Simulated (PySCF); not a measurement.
ReO3Cl, SMILES [O]=[Re](=[O])(=[O])[Cl], multiplicity 1. Coordinates come from a PBE0-D3(BJ)/def2-SVP optimisation. The spin state was assumed, not searched. The isomer is the one that the SMILES or the coordinates give; other isomers of the formula were not compared. The def2 effective core potentials stand for the cores of Re; spin–orbit coupling is left out.

Calculation: PySCF with PBE0-D3(BJ)/def2-SVP.

Harmonic wavenumbers (cm⁻¹): 186, 186, 301, 354, 354, 437, 1031, 1031, 1071. Rotational constants (GHz): 4.176, 2.055, 2.055; symmetry number 3.

Task: Work out the zero-point energy and the ideal-gas rigid-rotor harmonic-oscillator thermochemistry at 298.15 K and 1 atm.

Result: ZPE = ½ Σ hcν = ½ × 4951 cm⁻¹ = 7.08 kcal/mol. H − E(el) = 11.12 kcal/mol. Entropy in cal/(mol K): translation 42.67, rotation 25.12, vibration 9.31, total 77.11. G − E(el) = -11.87 kcal/mol. Cp = 18.86 cal/(mol K).
